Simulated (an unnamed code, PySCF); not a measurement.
Potential energy curve for HBr (cation, charge +1), lowest doublet found (which spin is the ground state isn't settled by this scan).

Levels: NEVPT4(SD) = FIC NEVPT4(SD) on CASSCF(7,5)/aug-cc-pVDZ, cores with 3d frozen (unnamed code); UKS-PBE = unrestricted PBE/aug-cc-pVDZ run with the unnamed code; UKS-B3LYP/6-31G* = unrestricted B3LYP/6-31G*, spherical d (PySCF 2.14.0); UCCSD(T) = CCSD(T) on UHF/aug-cc-pVDZ, cores with 3d frozen (unnamed code); UCCSD = CCSD on UHF/aug-cc-pVDZ, cores with 3d frozen (unnamed code).

Energies are in kJ/mol, each relative to the lowest point of its own curve between 1.19 and 1.79 Å, where full CI is lowest.

```csv
R / Å,NEVPT4(SD),UKS-PBE,UKS-B3LYP/6-31G*,UCCSD(T),UCCSD
1.08,318.3,326.5,326.1,317.9,316.8
1.19,128.5,135.9,132.7,128.1,127.3
1.26,61.6,67.6,64.2,61.2,60.6
1.31,31.5,36.4,33.2,31.2,30.7
1.36,12.7,16.2,13.7,12.5,12.1
1.43,0.7,2.3,1.1,0.6,0.5
1.48,0.0,0.0,0.0,0.0,0.0
1.54,5.4,3.5,5.1,5.5,5.7
1.57,10.1,7.3,9.6,10.2,10.6
1.63,22.4,17.9,21.7,22.7,23.3
1.69,37.7,31.6,36.7,38.1,39.0
1.79,67.0,58.6,65.6,67.6,68.9
1.90,101.5,91.2,99.6,102.4,104.4
2.05,147.8,135.9,145.1,149.7,152.5
2.20,190.2,177.1,185.6,193.2,196.8
2.43,245.0,225.9,232.1,249.8,253.5
2.65,285.5,254.9,261.3,291.5,293.7
2.95,322.9,277.7,286.0,328.8,328.0
3.30,346.1,291.3,302.1,349.6,346.9
3.75,357.8,297.4,311.5,359.1,356.0
4.42,362.5,295.7,313.3,363.0,359.7
5.13,363.7,288.9,309.1,364.1,360.8
```

At the longest distance, 5.13 Å, UCCSD(T) lies highest above its minimum (364.1 kJ/mol) and UKS-PBE lowest (288.9 kJ/mol).

The unrestricted determinant behind UKS-PBE, UKS-B3LYP/6-31G* is spin-contaminated at 2.43 to 5.13 Å (<S²> up to 1.4, against 0.75 for a pure doublet). The unrestricted determinant behind UCCSD(T), UCCSD is spin-contaminated at 1.90 to 5.13 Å (<S²> up to 1.8, against 0.75 for a pure doublet).
